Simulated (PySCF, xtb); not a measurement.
Isomers of C5H8: 1 is C1CCC=C1, 2 is C1C2(C1)CC2; one conformer of each (the lowest of an xTB search), B3LYP-D3(BJ)/def2-TZVP minima.
Isomer 1 (charge 0, multiplicity 1, Z-matrix in Å and degrees):
```
C
H 1 1.0896
H 1 1.0913 2 107.35
C 1 1.5472 2 112.74 3 -120.34
H 4 1.0925 1 112.42 2 95.23
H 4 1.0964 5 106.37 1 122.71
C 4 1.5075 5 112.93 6 121.18
C 7 1.3289 4 112.10 5 134.10
H 7 1.0824 8 125.00 4 -177.58
H 8 1.0824 7 125.00 9 0.00
C 8 1.5075 10 122.86 7 177.33
H 11 1.0925 8 112.93 10 48.26
H 11 1.0964 12 106.37 8 121.18
```
Isomer 2 (charge 0, multiplicity 1):
```xyz
13

C     -1.08255     0.88308    -0.47949
C     -1.38912    -0.36288     0.34687
C      0.00000    -0.00002    -0.00002
C      1.18354    -0.67189    -0.57402
C      1.28813     0.15169     0.70663
H     -1.33910     0.86242    -1.53148
H     -1.21407     1.84615    -0.00187
H     -1.72200    -0.21818     1.36725
H     -1.84703    -1.20188    -0.16237
H      1.62699    -0.26027    -1.47226
H      1.26081    -1.74850    -0.48527
H      1.80027     1.10425     0.64952
H      1.43411    -0.38398     1.63651
```

No zero-point or thermal terms.

Rows in 6-31G*, STO-3G carry no dispersion term and start afresh at each structure (6-31G* with six Cartesian d functions).

Run with PySCF for 6-31G* rows, STO-3G rows; xtb for the GFN methods. Values without a source in brackets are computed.

**Question.** One of these levels gives 1.842 eV for the electronic energy of isomer 2 less that of isomer 1. Which?
A. HF/STO-3G
B. GFN2-xTB
C. HF/6-31G*

**Answer.** A, HF/STO-3G. The others give 1.003 (GFN2-xTB), 1.619 (HF/6-31G*)
